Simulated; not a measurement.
Input and output of a relaxation of the atoms for KCl (I4mm, 2 atoms in the cell).

Level of theory: PBE (plane waves, PAW).

The change in words: one atom moved by 0.15 angstrom; relax: default → atoms; relax.f_tol: default → 0.03 eV/Å. Reference geometry:
```yaml
crystal:
  lattice:
    - [0.00000, 3.13557, 3.13557]
    - [3.13557, 0.00000, 3.13557]
    - [3.13557, 3.13557, 0.00000]
  atoms:
    - { symbol: K, position: [0.00000, 0.00000, 0.00000] }
    - { symbol: Cl, position: [0.50000, 0.50000, 0.50000] }
```

Reference input (self-consistent single point, DFT, PBE, plane waves, default PAW files): basis.ecutwfc = 30.9 Ry; kpoints.mp_grid.grid = 7 7 7; hamiltonian.xc = pbe; hamiltonian.pseudopotentials = {kind: paw} (the program's default PAW files); scf.occupations.method = fermi_dirac; scf.occupations.width = 0.0015 Ry. This run's input differs from it in these lines:

```diff
@@ -6,3 +6,3 @@
   atoms:
-    - { symbol: K, position_ang: [0.000000, 0.000000, 0.000000] }
+    - { symbol: K, position_ang: [0.000000, 0.000000, 0.149999] }
     - { symbol: Cl, position_ang: [3.135565, 3.135565, 3.135565] }
@@ -21,2 +21,4 @@
     width: 0.0015 Ry
+relax:
+  f_tol: 0.03
 output:
```

Output, abridged:

```
   [... SCF lines of the steps left out ...]
relax step   1: F+E_penalty+E_count = -2621.20038942 eV  Δ(F+E_penalty+E_count) = +0.000e0 eV  max|allowed force component| = 2.241e-1 eV/Å  Δτ_max = 0.0000 Å  (6 SCF iters, dr2 threshold 2.25e-5 eV, accepted)
relax step   2: F+E_penalty+E_count = -2621.21235036 eV  Δ(F+E_penalty+E_count) = -1.196e-2 eV  max|allowed force component| = 1.102e-1 eV/Å  Δτ_max = 0.0361 Å  (4 SCF iters, dr2 threshold 3.14e-6 eV, accepted)
relax step   3: F+E_penalty+E_count = -2621.21659615 eV  Δ(F+E_penalty+E_count) = -4.246e-3 eV  max|allowed force component| = 4.480e-3 eV/Å  Δτ_max = 0.0373 Å  (5 SCF iters, accepted)
the relaxation is at rest under the 8 symmetry operations that the run kept from its start: a minimum is not shown …
Stability not checked: this state was not tested for a lower state beside it, because too few of the mixer's solves of this state at the end of the SCF gave a …
Free energy (F): -2621.216596 eV
Internal energy: -2621.216596 eV  (E = F + TS)
E sigma→0 (E₀):  -2621.216596 eV
Fermi energy:    3.551477 eV
--- Forces (eV/Å), atoms counted from 1 ---
  atom   1  K     -0.00000000     0.00000000    -0.00450862
  atom   2  Cl     0.00000000     0.00000000     0.00445120
   [... lines left out ...]
--- Relaxed structure (3 steps of the walk, 3 accepted, 0 SCFs on fresh bases) ---
  F+E_penalty+E_count = -2621.21659615 eV   max|allowed force component| = 4.480e-3 eV/Å
  atoms:
    - { symbol: K, position: [0.012220513993460847, 0.012220513993460847, -0.012220513993460847] }
    - { symbol: Cl, position: [0.5116984607367712, 0.5116984607367712, 0.48830153926322883] }
```

The run converged.  The full log also holds: “iter 3 did not close the SCF: its close was put off for the readings that it lacked (scf_convergence_deferred on its scf_iter line)”. The full log also holds: “iter 4 did not close the SCF: its close was put off for the readings that it lacked (scf_convergence_deferred on its scf_iter line)”.

Summary of the result:
* **Free energy E − TS (on the zero of these files)**: -2621.2166 eV
* **Top of the valence band (on the code's own zero)**: 0.92 eV
* **Gap on the k-point mesh**: 5.23 eV
* **Pressure**: 0.97 GPa
* **Largest force (vector length)**: 0.005 eV/Å
* **Relaxation steps**: 3

The starting cell has typed, rounded lattice constants, without a prior relaxation at this level. Its lattice was rescaled by up to half a per cent. For this run, on top of that: one atom moved by 0.15 angstrom. The relaxation keeps the symmetry of its start, so its end need not be a minimum. The program's pressure includes its estimate of the finite-basis (Pulay) stress.

Keys are those of the program.
